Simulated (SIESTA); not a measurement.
**Converging the cutoff of the real-space grid: TaPt₂ (Cm, 6 atoms in the cell)**

```xyz
6
Lattice="4.2070 -2.4010 0.0000 4.2070 2.4010 0.0000 0.0000 0.0000 4.7553" Properties=species:S:1:pos:R:3 pbc="T T T"
Ta     4.2070    -1.2924     1.2388
Ta     4.2070     1.2924     3.5665
Pt     2.8426    -1.0471     3.5665
Pt     5.5714     1.0471     1.1888
Pt     2.8426     1.0471     1.1888
Pt     5.5714    -1.0471     3.5665
```

Computed with SIESTA with GGA PBEsol, numerical atomic orbitals DZP, PseudoDojo PBEsol standard norm-conserving potentials (rewritten from UPF to PSML).

Base settings: XC.functional = GGA; XC.authors = PBEsol; potentials = PseudoDojo PBEsol standard; PAO.BasisSize = DZP; PAO.EnergyShift = 0.01 Ry; MeshCutoff = 350 Ry; kgrid.MonkhorstPack = 3 3 3; OccupationFunction = FD; ElectronicTemperature = 0.1 eV; MaxSCFIterations = 150.

The second cell is the first with its lattice scaled by 0.98.

The mesh stays at the base's, so the ladder's end is converged at best in this setting alone.

Only quantities that move along the ladder and can be compared are tabulated.

Core times come from one kind of shared machine, to one figure; runs under 30 s give none.

The starting cell comes from a database of computed structures (which also holds hypothetical and non-ambient phases and stackings), without a prior relaxation at this level. Its lattice was rescaled by up to half a per cent. One atom was moved a little off its site on purpose. Spin polarisation is off. Values carry the incompleteness of an atom-centred basis. In the base run, with a pressure of about -6 GPa the cell is away from its equilibrium volume at this level. Without a gap this mesh is coarse (it stands for a supercell whose shortest vector is 14 Å).

| MeshCutoff | free energy less the last step's (meV/atom) | energy of the compressed cell less the first (meV/atom) | pressure (GPa) | largest difference of a force vector from the last step's (eV/Å) | core time / last (rough) |
|---|---|---|---|---|---|
| 122 Ry (125 Ry used) | -9.99 | 18.18 | -5.79 | 0.014 | 0.2 |
| 140 Ry (141 Ry used) | -8.59 | 17.91 | -5.85 | 0.020 | – |
| 158 Ry (158 Ry used) | -6.11 | 18.36 | -5.42 | 0.031 | – |
| 193 Ry (196 Ry used) | -3.39 | 18.87 | -5.82 | 0.059 | – |
| 245 Ry (250 Ry used) | -1.89 | 19.10 | -5.68 | 0.039 | – |
| 350 Ry (356 Ry used) | -0.75 | 18.78 | -5.67 | 0.010 | 0.3 |
| 420 Ry (440 Ry used) | -0.33 | 18.65 | -5.68 | 0.009 | 0.3 |
| 525 Ry (562 Ry used) | 0.01 | 18.53 | -5.79 | 0.014 | 0.3 |
| 700 Ry (782 Ry used) | 0.04 | 18.61 | -5.80 | 0.004 | 0.4 |
| 840 Ry (990 Ry used) | 0.00 | 18.66 | -5.75 | 0.000 | 1 |

Coarsest MeshCutoff that holds the free energy within 5 meV/atom of the last step, with all finer ones: 193 Ry (196 Ry used); the step before is off by 6.1 meV/atom.

Coarsest MeshCutoff that holds the pressure within 0.2 GPa of the last step, with all finer ones: 193 Ry (196 Ry used); the step before is off by 0.33 GPa.

The energy difference between the two cells stays within 1 meV/atom of the last step's from 122 Ry on, the total only from 350 Ry on: much of the error is common to both cells and cancels.

Left out of this page: 2 runs of the series outside the window shown, repeating another row's setting, or not comparable.
